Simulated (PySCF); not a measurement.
Exercise with solution: chemical shift, span and skew from a shielding tensor

C4H4BrF, SMILES CC(Br)=C=CF. Atoms are numbered in the order given.

```xyz
10

C     -1.5453    -1.2375     0.8840
C     -0.3694    -0.4581     0.3918
Br    -0.8475     1.2226    -0.4345
C      0.8947    -0.7889     0.4595
C      2.1649    -1.0970     0.5773
F      2.8394    -1.7987    -0.3463
H     -1.2123    -2.1788     1.3436
H     -2.1117    -0.6502     1.6241
H     -2.2297    -1.4629     0.0507
H      2.7939    -0.8210     1.4323
```
Charge 0, spin multiplicity 1.

Coordinates come from a r2SCAN-D4/def2-SVP optimisation. The structure was generated by enumeration, and PubChem lists no compound with its InChIKey, so it may never have been made.

GIAO shieldings from PySCF with PBE/pcSseg-1, non-relativistic, no solvent. The symmetric part of the tensor of C1 has the principal values 128.5, 136.3, 179.3 ppm. The same nucleus in TMS has σ = 182.0 ppm at this level (PySCF, at its B3LYP-D3(BJ)/def2-TZVP geometry). Without spin–orbit terms, shifts of atoms bonded to Cl or Br come out too high.

Q: Work out the isotropic shielding, the ¹³C shift against TMS, the span and the skew.

A: 
σ(iso) = (σ11 + σ22 + σ33)/3 = 148.0 ppm. δ = σ(ref) − σ(iso) = 182.0 − (148.0) = 34.0 ppm.
Span Ω = σ33 − σ11 = 50.8 ppm. Skew κ = 3(σ(iso) − σ22)/Ω = 0.69. Tumbling in solution averages the tensor to δ; in a static solid the shielding alone would spread this spin-1/2 line over Ω.
